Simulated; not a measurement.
## A short convergence ladder for Sr3BiN (P4mm, 5 atoms in the cell)

```
Sr3BiN
1.0
    5.20876     0.00000     0.00000
    0.00000     5.20876     0.00000
    0.00000     0.00000     5.20876
Sr Bi N
3 1 1
Direct
  0.50000   0.50000   0.00960
  0.00000   0.50000   0.50000
  0.50000   0.00000   0.50000
  0.00000   0.00000   0.00000
  0.50000   0.50000   0.50000
```

Base method: PBEsol, default PAW files made with PBE (plane waves).

Base settings: basis.ecutwfc = 30.9 Ry; kpoints.mp_grid.grid = 5 5 5; hamiltonian.xc = pbesol; hamiltonian.pseudopotentials = {kind: paw} (the program's default PAW files); scf.occupations.method = fermi_dirac; scf.occupations.width = 0.0007 Ry.

**The width of Fermi-Dirac smearing**

The mesh stays at the base's, so the ladder's end is converged at best in this setting alone.

Only quantities that move along the ladder and can be compared are tabulated.

| scf.occupations.width | free energy less the last step's (meV/atom) | pressure (GPa) | largest difference of a force vector from the last step's (eV/Å) |
|---|---|---|---|
| 0.0735 Ry | -678.43 | 2.41 | 0.082 |
| 0.0367 Ry | -87.04 | -0.47 | 0.027 |
| 0.0147 Ry | -4.04 | -0.97 | 0.005 |
| 0.0073 Ry | -0.49 | -0.97 | 0.003 |
| 0.0015 Ry | 0.00 | -0.96 | 0.000 |

Widest scf.occupations.width that holds the free energy within 5 meV/atom of the last step, with all finer ones: 0.0147 Ry; the step before is off by 87 meV/atom.

Widest scf.occupations.width that holds the pressure within 0.2 GPa of the last step, with all finer ones: 0.0147 Ry; the step before is off by 0.50 GPa.

Widest scf.occupations.width that holds the forces within 0.02 eV/Å of the last step, with all finer ones: 0.0147 Ry; the step before is off by 0.027 eV/Å.

On the base run: the starting cell comes from a database of computed structures (which also holds hypothetical and non-ambient phases and stackings), without a prior relaxation at this level. Its lattice was rescaled by up to half a per cent. One atom was moved a little off its site on purpose. The program's pressure includes its estimate of the finite-basis (Pulay) stress.

Keys are those of the program.
